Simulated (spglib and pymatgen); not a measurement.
## Y3Ho: one structure

```cif
data_Ho2Y6
_chemical_formula_sum 'Y6 Ho2'
_space_group_name_H-M_alt 'P63/mmc'
_space_group_IT_number 194
_space_group_name_Hall '-P 6c 2c'
_cell_length_a 7.25409
_cell_length_b 7.25409
_cell_length_c 5.83919
_cell_angle_alpha 90.000
_cell_angle_beta 90.000
_cell_angle_gamma 120.000
loop_
_atom_site_label
_atom_site_type_symbol
_atom_site_symmetry_multiplicity
_atom_site_Wyckoff_symbol
_atom_site_fract_x
_atom_site_fract_y
_atom_site_fract_z
_atom_site_occupancy
Y1 Y 6 h 0.16738 0.33475 0.25000 1
Ho1 Ho 2 d 0.66667 0.33333 0.25000 1
```

Which lines does a powder of this crystal give with neutron radiation (λ = 1.5401 Å)?

Simulated powder pattern, neutron, λ = 1.5401 Å (kinematic, ideal powder, no thermal factors, coherent scattering alone; the 30 strongest lines at most, above 1 %, up to 2θ = 90°):

```
2θ (°)  d (Å)  I/Imax (%)         hkl
------  -----  ----------  ----------
28.38   3.141          21  (2 0 -2 0)
30.59   2.920          25      (0002)
32.33   2.766         100  (2 0 -2 1)
42.21   2.138          21  (2 0 -2 2)
50.25   1.814          30  (2 2 -4 0)
55.48   1.655          39  (2 0 -2 3)
58.72   1.571         5.9  (4 0 -4 0)
59.98   1.541          46  (2 2 -4 2)
61.03   1.517          34  (4 0 -4 1)
63.67   1.460         7.0      (0004)
67.66   1.383         9.6  (4 0 -4 2)
71.14   1.324         9.0  (2 0 -2 4)
78.10   1.222          24  (4 0 -4 3)
80.87   1.187         7.7  (4 2 -6 0)
82.89   1.163          45  (4 2 -6 1)
85.25   1.137          29  (2 2 -4 4)
88.88   1.100          14  (4 2 -6 2)
89.41   1.095          21  (2 0 -2 5)
```

The structure is the DFT-relaxed one (GGA, GGA+U or r2SCAN) of Materials Project entry mp-1187798. (spglib and pymatgen; tolerance 0.01 Å.)
